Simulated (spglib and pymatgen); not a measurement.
```cif
data_Mn4O14Sr6
_chemical_formula_sum 'Sr6 Mn4 O14'
_space_group_name_H-M_alt 'I4/mmm'
_space_group_IT_number 139
_space_group_name_Hall '-I 4 2'
_cell_length_a 3.88005
_cell_length_b 3.88005
_cell_length_c 20.27852
_cell_angle_alpha 90.000
_cell_angle_beta 90.000
_cell_angle_gamma 90.000
loop_
_atom_site_label
_atom_site_type_symbol
_atom_site_symmetry_multiplicity
_atom_site_Wyckoff_symbol
_atom_site_fract_x
_atom_site_fract_y
_atom_site_fract_z
_atom_site_occupancy
Sr1 Sr 2 b 0.00000 0.00000 0.50000 1
Sr2 Sr 4 e 0.00000 0.00000 0.31703 1
Mn1 Mn 4 e 0.00000 0.00000 0.09731 1
O1 O 8 g 0.00000 0.50000 0.09577 1
O2 O 4 e 0.00000 0.00000 0.19262 1
O3 O 2 a 0.00000 0.00000 0.00000 1
```

Question: Treat the ions as point charges Sr +2, Mn +4, O -2: what are the Madelung potentials and the lattice sum per formula unit?

Answer: Ewald energy -405.81 eV per Sr3Mn2O7 (-39155 kJ/mol). Potentials: Sr (2b) -19.51 V, Sr (4e) -20.24 V, Mn (4e) -45.24 V, O (8g) 24.85 V, O (4e) 20.82 V, O (2a) 23.81 V (zero of potential: the cell average). This is the point-charge term alone, without repulsion, polarisation or covalency.

The structure is the DFT-relaxed one (GGA, GGA+U or r2SCAN) of Materials Project entry mp-19070. Worked out with spglib and pymatgen to 0.01 Å.
